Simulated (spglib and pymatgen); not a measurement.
BaMgF4 in Cmcm

Space group Cmcm (No. 63); a = 4.162 Å, b = 14.204 Å, c = 5.766 Å, α = β = γ = 90.00°

| atom | site | symmetry | x | y | z |
|---|---|---|---|---|---|
| Ba | 4c | m2m | 0.0000 | 0.1420 | 0.7500 |
| Mg | 4c | m2m | 0.0000 | 0.5918 | 0.2500 |
| F | 8f | m.. | 0.0000 | 0.6872 | 0.0122 |
| F | 4b | 2/m.. | 0.0000 | 0.5000 | 0.0000 |
| F | 4c | m2m | 0.0000 | 0.0831 | 0.2500 |

Problem. Do the factor-group analysis of the Γ-point phonons.

Solution. Point group mmm, 12 atoms in the primitive cell, 36 modes. Γ = 5Ag + 4B1g + B2g + 5B3g + 2Au + 7B1u + 7B2u + 5B3u. Acoustic: B1u + B2u + B3u. IR active: 6B1u + 6B2u + 4B3u. Raman active: 5Ag + 4B1g + B2g + 5B3g. Silent: 2Au. (Labels as in phonopy's character tables, standard setting.)

The structure is the DFT-relaxed one (GGA, GGA+U or r2SCAN) of Materials Project entry mp-1102083. Worked out with spglib and pymatgen to 0.01 Å.
